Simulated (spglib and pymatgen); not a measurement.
# V₄O₅F₇: one structure

Space group P1 (No. 1); a = 5.1258 Å, b = 5.2164 Å, c = 8.7903 Å, α = 74.42°, β = 89.76°, γ = 60.66°

```csv
atom,site,symmetry,x,y,z
V,1a,1,0.2562,0.5365,0.7431
V,1a,1,0.4996,0.9863,0.4879
V,1a,1,0.7861,0.4892,0.2572
V,1a,1,0.0362,0.0073,0.9893
O,1a,1,0.2043,0.7446,0.8753
O,1a,1,0.1599,0.2431,0.9168
O,1a,1,0.1522,0.2575,0.3345
O,1a,1,0.6932,0.7652,0.3728
O,1a,1,0.3419,0.7402,0.5895
F,1a,1,0.6577,0.2644,0.4258
F,1a,1,0.6693,0.2326,0.8326
F,1a,1,0.2857,0.2475,0.6277
F,1a,1,0.8290,0.7515,0.6704
F,1a,1,0.8200,0.7533,0.0761
F,1a,1,0.7795,0.2410,0.1276
F,1a,1,0.3292,0.7396,0.1734
```

List the strongest reflections for Co Kα radiation (λ = 1.79026 Å).

Simulated powder pattern, Co Kα, λ = 1.79026 Å (kinematic, ideal powder, no thermal factors, no anomalous dispersion; the 30 strongest lines at most, above 1 %, up to 2θ = 90°):

| 2θ (°) | d (Å) | I/Imax (%) | hkl |
|---|---|---|---|
| 28.14 | 3.682 | 100 | (101) |
| 28.28 | 3.664 | 99 | (1 1 -1) |
| 28.71 | 3.611 | 96 | (012) |
| 39.75 | 2.633 | 13 | (0 -1 2) |
| 40.13 | 2.609 | 12 | (-1 1 1) |
| 40.18 | 2.606 | 13 | (121) |
| 40.89 | 2.563 | 6.6 | (210) |
| 41.13 | 2.548 | 5.7 | (113) |
| 41.29 | 2.539 | 7.8 | (-1 0 3) |
| 47.74 | 2.212 | 6.9 | (103) |
| 47.83 | 2.208 | 6.1 | (200) |
| 47.95 | 2.203 | 7.5 | (1 1 -3) |
| 47.96 | 2.203 | 6.9 | (220) |
| 48.48 | 2.180 | 7.4 | (123) |
| 48.55 | 2.177 | 6.5 | (-1 1 3) |
| 58.18 | 1.841 | 21 | (202) |
| 58.50 | 1.832 | 18 | (2 2 -2) |
| 59.44 | 1.805 | 18 | (024) |
| 65.12 | 1.663 | 12 | (1 -1 3)+(321) |
| 65.34 | 1.658 | 9.2 | (1 2 -3) |
| 65.43 | 1.656 | 9.9 | (2 -1 0) |
| 65.65 | 1.651 | 9.3 | (230) |
| 66.32 | 1.637 | 18 | (133)+(-1 2 3) |
| 66.73 | 1.628 | 5.4 | (311) |
| 67.23 | 1.617 | 5.5 | (2 1 -4) |
| 67.89 | 1.603 | 5.5 | (-1 1 5) |
| 74.51 | 1.479 | 5.5 | (323) |
| 74.83 | 1.473 | 5.6 | (3 1 -3) |
| 75.34 | 1.465 | 6.1 | (016) |
| 85.67 | 1.317 | 5.4 | (0 -2 4) |

The structure is the DFT-relaxed one (GGA, GGA+U or r2SCAN) of Materials Project entry mp-755181. Worked out with spglib and pymatgen to 0.01 Å.
